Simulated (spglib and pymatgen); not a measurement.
```yaml
crystal:
  lattice:
    - [0.00000, 4.07011, 4.07011]
    - [4.07011, 0.00000, 4.07011]
    - [4.07011, 4.07011, 0.00000]
  atoms:
    - { symbol: Zr, position: [0.00000, 0.00000, 0.00000] }
    - { symbol: V, position: [0.50000, 0.50000, 0.50000] }
    - { symbol: F, position: [0.75218, 0.75218, 0.24782] }
    - { symbol: F, position: [0.24782, 0.24782, 0.75218] }
    - { symbol: F, position: [0.24782, 0.75218, 0.75218] }
    - { symbol: F, position: [0.75218, 0.24782, 0.24782] }
    - { symbol: F, position: [0.75218, 0.24782, 0.75218] }
    - { symbol: F, position: [0.24782, 0.75218, 0.24782] }
```

Task: Give the reciprocal lattice vectors (with 2π) and the volume of the Brillouin zone.

Result: rows in 1/Å:
```
-0.7719   0.7719   0.7719
 0.7719  -0.7719   0.7719
 0.7719   0.7719  -0.7719
```

Zone volume 1.839 Å⁻³.

Task: Reduce the Γ-centred 5×5×5 Monkhorst–Pack mesh by symmetry and time reversal: how many points are left?

Result: 10 of 125.

Coordinates from mp-557686 of the Materials Project (computed, not measured). Worked out with spglib and pymatgen to 0.01 Å.
